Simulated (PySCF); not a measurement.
Gas-phase reaction: 2 GeHCl3 + GeH4 ⇌ 3 GeHCl + 3 HCl

Computed with PySCF (xtb for GFN2) and rigid-rotor harmonic-oscillator thermochemistry at 1 bar. † marks an energy on the PBE0/def2-TZVP geometry and frequencies; other levels use their own. MP2 and CCSD(T) freeze the core. All species are closed-shell singlets. B3LYP is the form with VWN-RPA correlation. Ge: all electrons, no relativistic terms. GeHCl: computed as isolated molecules; such fragments, hydroxides, amides, oligomers or adducts are transient or little studied in the gas. MP2 isn't extrapolated to the basis-set limit; its ΔH°(298 K) is 597.6 kJ in def2-SVP and 601.8 kJ in def2-TZVPP. CCSD(T) isn't extrapolated to the basis-set limit; its ΔH°(298 K) is 535.2 kJ in def2-SVP and 550.9 kJ in def2-TZVPP. The harmonic model lacks anharmonicity and excited electronic states, which grow with temperature; levels with a mode under 35 cm⁻¹ are left out.

| level | ΔE electronic, kJ | ΔH°(298 K), kJ | ΔS°(298 K), J/K | ΔG°(1200 K), kJ |
|---|---|---|---|---|
| B3LYP/def2-TZVP† | 472 | 450 | 477 | -112 |
| CCSD(T)/def2-TZVPP† | 572 | 551 | 477 | -11 |
| GFN2-xTB | 331 | 300 | 463 | -245 |
| MP2/def2-TZVPP† | 623 | 602 | 477 | 40 |
| PBE/def2-SVP | 538 | 517 | 474 | -40 |
| PBE/def2-TZVP† | 509 | 488 | 477 | -74 |
| PBE0/def2-QZVP† | 546 | 524 | 477 | -38 |
| PBE0/def2-SVP† | 579 | 558 | 477 | -5 |
| LDA/def2-TZVP† | 620 | 599 | 477 | 37 |
ΔH° is lowest at GFN2-xTB and highest at MP2/def2-TZVPP†. No reference value is set beside these.
